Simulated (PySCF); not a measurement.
Gas-phase reaction: 2 In(CH3)3 + C4H8 (cyclic) ⇌ 2 InCH3 + 2 C4H10 (isobutane)

Energies from PySCF, thermal terms from the rigid-rotor harmonic-oscillator model, ideal gas at 1 bar. † marks an energy on the PBE0/def2-TZVP geometry and frequencies. MP2 and CCSD(T) freeze the core. All species are closed-shell singlets. B3LYP is the form with VWN-RPA correlation. In: scalar-relativistic def2 core potential, no spin-orbit coupling. Methyl groups turn as free rotors in In(CH3)3. InCH3: computed as isolated molecules; such fragments, hydroxides, amides, oligomers or adducts are transient or little studied in the gas. MP2 isn't extrapolated to the basis-set limit; its ΔH°(298 K) is -148.0 kJ in def2-SVP and -108.0 kJ in def2-TZVPP. CCSD(T) isn't extrapolated to the basis-set limit. The harmonic model lacks anharmonicity and excited electronic states, which grow with temperature; levels with a mode under 35 cm⁻¹ are left out. Internal rotation in C4H10 (isobutane) is treated as a harmonic vibration of one conformer, which makes the entropy rough. Soft modes under 120 cm⁻¹ make the harmonic entropy rough for In(CH3)3.

ΔH° and ΔS° at 298 K: B3LYP/def2-TZVP† -173 kJ, 100 J/K; BLYP/def2-TZVP† -180 kJ, 100 J/K; CCSD(T)/def2-SVP† -183 kJ, 100 J/K; MP2/def2-SVP† -148 kJ, 100 J/K.

With the heat capacities included, give log10 K (1 bar) at 600, 1000, 1200, 1800, 2500 K from B3LYP/def2-TZVP†, BLYP/def2-TZVP†, CCSD(T)/def2-SVP†, MP2/def2-SVP†.


```
T (K)  B3LYP/def2-TZVP†  BLYP/def2-TZVP†  CCSD(T)/def2-SVP†  MP2/def2-SVP†
-----  ----------------  ---------------  -----------------  -------------
600                20.1             20.7               21.0           18.0
1000               14.0             14.3               14.5           12.7
1200               12.4             12.7               12.9           11.4
1800                9.9             10.1               10.2            9.2
2500                8.5              8.6                8.7            7.9
```
